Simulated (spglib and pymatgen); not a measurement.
```yaml
crystal:
  lattice:
    - [0.00000, 4.71933, 4.71933]
    - [4.71933, 0.00000, 4.71933]
    - [4.71933, 4.71933, 0.00000]
  atoms:
    - { symbol: Cs, position: [0.25000, 0.25000, 0.25000] }
    - { symbol: Cs, position: [0.75000, 0.75000, 0.75000] }
    - { symbol: Na, position: [0.50000, 0.50000, 0.50000] }
    - { symbol: Sr, position: [0.00000, 0.00000, 0.00000] }
    - { symbol: F, position: [0.25450, 0.74550, 0.74550] }
    - { symbol: F, position: [0.74550, 0.25450, 0.25450] }
    - { symbol: F, position: [0.74550, 0.25450, 0.74550] }
    - { symbol: F, position: [0.25450, 0.74550, 0.25450] }
    - { symbol: F, position: [0.74550, 0.74550, 0.25450] }
    - { symbol: F, position: [0.25450, 0.25450, 0.74550] }
```

Q: Give the reciprocal lattice vectors (with 2π) and the volume of the Brillouin zone.

A: rows in 1/Å:
```
-0.6657   0.6657   0.6657
 0.6657  -0.6657   0.6657
 0.6657   0.6657  -0.6657
```

Zone volume 1.180 Å⁻³.

Q: How many irreducible k-points remain of a Γ-centred 6×6×6 mesh, with time reversal?

A: 16 of 216.

Q: Which high-symmetry points and path would a band plot use?

A: This is not unique; one that fits is the path of Hinuma et al. (seekpath, lattice type cF2): Γ–X, X–U, K–Γ, Γ–L, L–W, W–X.

```tsv
point	k1	k2	k3
Γ	0.0000	0.0000	0.0000
X	0.5000	0.0000	0.5000
U	0.6250	0.2500	0.6250
K	0.3750	0.3750	0.7500
L	0.5000	0.5000	0.5000
W	0.5000	0.2500	0.7500
```

Structure: Materials Project mp-989574, relaxed with DFT. Analysis: spglib and pymatgen, 0.01 Å.
